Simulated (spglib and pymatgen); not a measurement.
# Li3AlH6: a form to analyse

A powder of Li$_{3}$AlH$_{6}$ is trigonal.

Simulated powder pattern, Mo Kα, λ = 0.71073 Å (kinematic, ideal powder, no thermal factors, no anomalous dispersion; the 18 strongest lines at most, above 1 %, up to 2θ = 45°):

```tsv
2θ (°)	I/Imax (%)
10.25	93
10.51	100
14.70	63
16.28	11
17.80	29
17.96	72
18.41	24
20.58	12
23.17	27
23.52	36
27.34	27
27.45	16
27.75	22
28.25	17
31.90	12
32.91	15
34.55	12
38.27	11
```

### Question
Assign Miller indices and find the cell.

### Answer
Centring R, a = b = 7.956 Å, c = 9.389 Å, α = β = 90.00°, γ = 120.00°. Lines: 10.25° (1 1 -2 0), 10.51° (0 1 -1 2), 14.70° (2 0 -2 2), 16.28° (2 1 -3 1)+(3 -1 -2 1), 17.80° (3 0 -3 0), 17.96° (3 -2 -1 2)+(1 2 -3 2), 18.41° (1 0 -1 4), 20.58° (2 2 -4 0), 23.17° (3 1 -4 2)+(4 -1 -3 2), 23.52° (2 1 -3 4)+(3 -1 -2 4), 27.34° (1 4 -5 0)+(4 1 -5 0), 27.45° (2 3 -5 2)+(5 -3 -2 2), 27.75° (1 3 -4 4)+(4 -3 -1 4), 28.25° (2 -1 -1 6)+(1 1 -2 6), 31.90° (0 3 -3 6)+(3 0 -3 6), 32.91° (6 -2 -4 2)+(4 2 -6 2), 34.55° (6 -5 -1 2)+(1 5 -6 2), 38.27° (4 1 -5 6)+(5 -1 -4 6). The structure behind the pattern has space group R-3, hexagonal axes (No. 148); the lines alone need not fix it.

Coordinates from mp-31096 of the Materials Project (computed, not measured). (spglib and pymatgen; tolerance 0.01 Å.)
